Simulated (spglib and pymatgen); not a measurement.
# V2NiP2H8O14: a form to analyse

An unreduced description of a crystal follows.

```xyz
27
Lattice="-3.3128 4.3878 -3.1451 0.0636 1.1924 7.9746 4.0793 3.2399 -6.1549" Properties=species:S:1:pos:R:3 pbc="T T T"
H     -0.3563     6.3213    -4.1973
H      0.7106     3.2736    -2.8362
H     -1.7017     4.6991     3.4369
H      2.0800     2.2134     0.2615
H      2.5680     5.1712    -0.0432
H      3.4445     4.8913    -1.3569
H     -0.1659     3.5535    -1.5225
H     -2.5782     4.9790     4.7506
Ni     1.1058     5.7462    -2.1203
O      2.1532     4.9658     1.7157
O     -3.0582     4.6928    -1.7030
O     -2.5792     5.2644     0.7391
O      2.7881     5.5057    -0.9466
O      1.1906     3.5597     3.6174
O      0.7116     2.9882     1.1753
O     -0.0295     6.1088    -0.4185
O     -0.3349     5.0359     2.2851
O      0.0585     6.5266    -5.9562
O      2.2412     5.3837    -3.8220
O     -0.5765     5.9868    -3.2939
O      0.7040     3.7269    -1.9581
O     -1.5326     3.2167    -0.3707
O     -2.5716     4.5257     3.8725
P      0.9301     4.1374     2.1984
P     -2.7977     4.1152    -0.2840
V     -0.9269     6.3953     0.9265
V     -0.9407     1.8572     0.9879
```

Q: Determine the space group and list the independent atoms.

A: Tetragonal, point group 4/m, Pearson symbol tI54; the primitive cell holds 27 atoms. Sites, in one of the equivalent choices of origin:

Space group I4/m (No. 87); a = b = 6.3339 Å, c = 13.4105 Å, α = β = γ = 90.00°

```json
[
 {"atom": "V", "site": "4e", "symmetry": "4..", "x": "0.0000", "y": "0.0000", "z": "0.2774"},
 {"atom": "Ni", "site": "2a", "symmetry": "4/m..", "x": "0.0000", "y": "0.0000", "z": "0.0000"},
 {"atom": "H", "site": "16i", "symmetry": "1", "x": "0.3465", "y": "0.1817", "z": "0.0598"},
 {"atom": "P", "site": "4d", "symmetry": "-4..", "x": "0.0000", "y": "0.5000", "z": "0.2500"},
 {"atom": "O", "site": "16i", "symmetry": "1", "x": "0.0274", "y": "0.3041", "z": "0.3185"},
 {"atom": "O", "site": "4e", "symmetry": "4..", "x": "0.0000", "y": "0.0000", "z": "0.1549"},
 {"atom": "O", "site": "8h", "symmetry": "m..", "x": "0.2572", "y": "0.2004", "z": "0.0000"}
]
```

Structure: Materials Project mp-23983, relaxed with DFT. By spglib and pymatgen, symprec 0.01 Å.
